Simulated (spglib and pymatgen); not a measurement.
## Rb: one structure

```
CELL_PARAMETERS angstrom
      2.53764     1.46511    12.68890
     -2.53764     1.46511    12.68890
      0.00000    -2.93021    12.68890
ATOMIC_POSITIONS crystal
  Rb 0.00000 0.00000 0.00000
  Rb 0.77763 0.77763 0.77763
  Rb 0.22237 0.22237 0.22237
```

Task: Give the reciprocal lattice vectors (with 2π) and the volume of the Brillouin zone.

Result: rows in 1/Å:
```
 1.2380   0.7148   0.1651
-1.2380   0.7148   0.1651
 0.0000  -1.4295   0.1651
```

Zone volume 0.8763 Å⁻³.

Task: Reduce the Γ-centred 10×10×10 Monkhorst–Pack mesh by symmetry and time reversal: how many points are left?

Result: 116 of 1000.

Task: Give a standard band path and its points in this reciprocal basis.

Result: Several could match; the one computed here: the path of Hinuma et al. (seekpath, lattice type hR1): Γ–T, T–H_2, H_0–L, L–Γ, Γ–S_0, S_2–F, F–Γ.

| point | k1 | k2 | k3 |
|---|---|---|---|
| Γ | 0.0000 | 0.0000 | 0.0000 |
| T | 0.5000 | 0.5000 | 0.5000 |
| H_2 | 0.8244 | 0.1756 | 0.5000 |
| H_0 | 0.5000 | -0.1756 | 0.1756 |
| L | 0.5000 | 0.0000 | 0.0000 |
| S_0 | 0.3378 | -0.3378 | 0.0000 |
| S_2 | 0.6622 | 0.0000 | 0.3378 |
| F | 0.5000 | 0.0000 | 0.5000 |

Coordinates from mp-867126 of the Materials Project (computed, not measured). (spglib and pymatgen; tolerance 0.01 Å.)
